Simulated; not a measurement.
**A self-consistent single point of CuNi (Cmmm, 2 atoms in the cell) with the unnamed code**

Computed with LDA (PW92), default PAW files made with PBE (plane waves; the unnamed code).

The input file:

Input for the unnamed code:
```yaml
# CuNi
crystal:
  lattice:
    - [1.287150, -2.061245, 0.000000]
    - [1.287150, 2.061245, 0.000000]
    - [0.000000, 0.000000, 4.133150]
  atoms:
    - { symbol: Cu, position_ang: [1.287150, 0.000000, 2.066575] }
    - { symbol: Ni, position_ang: [0.000000, 0.000000, 0.000000], spin: 2.0 }
basis:
  ecutwfc: 420.0
kpoints:
  mp_grid: { grid: [15, 15, 8] }
hamiltonian:
  xc: lda
  pseudopotentials: { kind: paw }
magnetization:
  spin_polarized: true
scf:
  occupations: { method: methfessel_paxton, width: 0.2 }
output:
  forces: true
  eigenvalues: true
  stress: true
```

Output (repeated stretches shortened):

```
WARN dft: RAYON_NUM_THREADS=1 ignored (pool sized by the plan → 1); use --threads N
Pseudopotentials: kind: paw
Pseudopotential: Cu, paw, valence charge 19
Pseudopotential: Ni, paw, valence charge 18
Crystal: 2 atoms, lattice volume = 21.932 Å³
Basis set: ecut = 420 eV, 419 PW (Γ)
Bands: 24, of which v1, the nominal top of the filled ones, is band 19 counted from 1 (18 counted from 0)
Symmetry: 8 space group operations
Space group: Cmmm (ITA 65), of the structure as read, at distance tolerance 2.8e-5 Å
Magnetic group: BNS 65.481 (UNI 579), of the structure as read, at distance tolerance 2.8e-5 Å
k-points: 320 of 1800
PAW frozen core: Cu, regenerated for the run's functional, and the local potential with it
PAW frozen core: Ni, regenerated for the run's functional, and the local potential with it
Initial density: superposition of atomic densities (chi_scale 0.1, normalization cell)
Starting moments: Σ|m| = 2 μB on 1 of 2 sites
Initial wavefunctions: pseudopotential atomic-orbital guess
Eigensolver: davidson
Functional: x = slater, c = lda
SCF iter   1: F=—  HF=-12329.475396 eV  |F-HF|=—  |Δ(HF+E_count)|=         —  Δρ=2.64e-1 (↑2.29e-1 ↓2.64e-1)  dr2=2.41e1  dr2_m=5.31e0  M=0.360 μB ∫|m|=0.388 μB  β_m=0.30  ethr=3.10e-3  ⟨swp⟩=4.8  Hψ=55701  notcnv=0
Mixer restart at iter 1: flushing history
all-band conjugate gradients solve this SCF's bands
preconditioner: auto → none
SCF iter   2: F=—  HF=-12329.338421 eV  |F-HF|=—  |Δ(HF+E_count)|=   1.37e-1  Δρ=1.17e-1 (↑1.17e-1 ↓8.40e-2)  dr2=5.30e-1  dr2_m=1.76e0  M=0.495 μB ∫|m|=0.554 μB  β_m=0.31  ethr=3.10e-3  ⟨swp⟩=3.1  Hψ=39381  notcnv=0  defer=454
SCF iter   3: F=—  HF=-12328.693848 eV  |F-HF|=—  |Δ(HF+E_count)|=   6.45e-1  Δρ=1.25e-1 (↑6.85e-2 ↓1.25e-1)  dr2=2.85e0  dr2_m=1.42e0  M=0.354 μB ∫|m|=0.391 μB  β_m=0.33  ethr=1.43e-3  ⟨swp⟩=2.7  Hψ=36192  notcnv=0  defer=539
   [... lines left out ...]
SCF iter  17: F=—  HF=-12328.947800 eV  |F-HF|=—  |Δ(HF+E_count)|=   4.97e-8  S|Δr|=    0.00e0  Δρ=2.53e-5 (↑1.44e-5 ↓2.53e-5)  dr2=2.89e-8  dr2_m=7.26e-8  M=0.001 μB ∫|m|=0.001 μB  β_m=0.56  ethr=1.83e-11  ⟨swp⟩=4.2  Hψ=52259  notcnv=0
SCF iter  18: F=—  HF=-12328.947800 eV  |F-HF|=—  |Δ(HF+E_count)|=   4.25e-8  S|Δr|=    0.00e0  Δρ=1.58e-5 (↑2.86e-6 ↓1.58e-5)  dr2=4.78e-8  dr2_m=1.40e-8  M=0.000 μB ∫|m|=0.001 μB  β_m=0.79  ethr=1.83e-11  ⟨swp⟩=4.7  Hψ=58739  notcnv=0
SCF iter  19: F=—  HF=-12328.947800 eV  |F-HF|=—  |Δ(HF+E_count)|=   7.90e-9  S|Δr|=    0.00e0  Δρ=2.15e-6 (↑2.15e-6 ↓1.62e-6)  dr2=2.05e-9  dr2_m=7.30e-11  M=0.000 μB ∫|m|=0.000 μB  β_m=0.78  ethr=1.83e-11  ⟨swp⟩=4.2  Hψ=49283  notcnv=0
SCF iter  20: F=-12328.947800 eV  HF=-12328.947800 eV  |F-HF|=3.27e-9  |Δ(HF+E_count)|=  3.86e-10  S|Δr|=    0.00e0  Δρ=2.49e-6 (↑2.37e-6 ↓2.49e-6)  dr2=2.80e-9  dr2_m=7.66e-12  M=0.000 μB ∫|m|=0.000 μB  ethr=5.53e-12  ⟨swp⟩=3.1  Hψ=41281  notcnv=0
SCF 1 converged in 20 iterations: F = -12328.947800 eV  dr2 = 2.80e-9
WARN: the starting moments were not kept: the SCF closed with an absolute magnetisation of 5.3e-6 μB, where they sum to 2 μB in size (1 site) …
Stability not checked (fill_not_monotonic)
SCF converged after 20 iterations
Magnetization: 0.0000 μB (18.5000 up, 18.5000 down)
Absolute magnetization: 0.0000 μB (∫|ρ↑−ρ↓|, with the PAW one-centre terms)
Spin contamination: 0.0000 ħ² per cell (⟨S²⟩ above its minimum at these occupations)
Per-site moments (μB) at R_I (Å): [(-2.7996949737719797e-7, 1.0024247425757618), (4.933933467836251e-6, 1.0024247425757618)]
Free energy (F): -12328.947800 eV
Harris-Foulkes:  -12328.947800 eV  (|F-HF|=3.27e-9)
Internal energy: -12328.953957 eV  (E = F + TS)
E sigma→0 (E₀):  -12328.949339 eV
Entropy (-TS):   0.006157 eV (3.079 meV/atom)
Fermi energy:    17.468297 eV
Step filling:    the computed levels leave a gap of 0.0025 eV = 0.0 smearing widths
--- Per-component energies (eV) ---
  E_band       = -625.248985
  E_kinetic    = 585.163604
  E_local      = -7383.702845  (includes V_loc(G=0)·N_el)
  E_nonlocal   = 1033.693337
  E_hartree    = 3171.980182
  E_xc         = -174.194269
  E_vxc        = -225.722721  (∫ρ·V_xc dr)
   [... lines left out ...]
--- Stress (GPa, compression-positive) ---
       -9.607691       0.000000       0.000000
        0.000000      -9.495406       0.000000
        0.000000       0.000000      -9.010346
  P = ⅓ Tr σ = -9.3711 GPa (-93.711 kbar)
  The stress holds the Pulay correction. Without it, at fixed plane waves, as pw.x and ABINIT print it: P = -9.4783 GPa
--- Band table (eV; the first three rows and the last of 640) ---
  k-point 0 ↑: bands = ["-94.0983", "-84.5021", "-51.9105", "-51.8885", "-51.8083", "-45.3453", "-45.2717", "-45.1643", "8.2216", "12.5972", "14.3547", "14.6351", "15.1180", "15.4033", "15.6183", "15.7407", "16.3400", "16.7716", "17.2435", [...]
  k-point 1 ↑: bands = ["-94.0983", "-84.5021", "-51.9104", "-51.8885", "-51.8083", "-45.3453", "-45.2717", "-45.1646", "8.3670", "12.5079", "14.3642", "14.6414", "15.1630", "15.3039", "15.6073", "15.7412", "16.2961", "16.3455", "17.2397", [...]
  k-point 2 ↑: bands = ["-94.0983", "-84.5021", "-51.9100", "-51.8885", "-51.8083", "-45.3453", "-45.2717", "-45.1652", "8.7946", "12.1471", "14.3880", "14.5866", "15.0217", "15.2830", "15.5798", "15.7208", "15.7424", "16.2872", "17.2046", [...]
  k-point 319 ↓: bands = ["-94.0791", "-84.4701", "-51.9490", "-51.9318", "-51.8911", "-45.4816", "-45.4093", "-45.1366", "13.0430", "13.5287", "13.9108", "14.3055", "15.0905", "15.1606", "16.2737", "16.4406", "16.4466", "17.6977", "20.3865", [...]
```

The run converged in 20 iterations.

The starting cell comes from a database of computed structures (which also holds hypothetical and non-ambient phases and stackings), without a prior relaxation at this level. The starting moments vanished: the run ended non-magnetic, which need not be the lowest state. The program warned that a starting moment was not kept. With a pressure of about -9 GPa the cell is away from its equilibrium volume at this level. The unnamed code's pressure includes its estimate of the finite-basis (Pulay) stress.

Cost on one core of a shared machine: roughly 30 s.
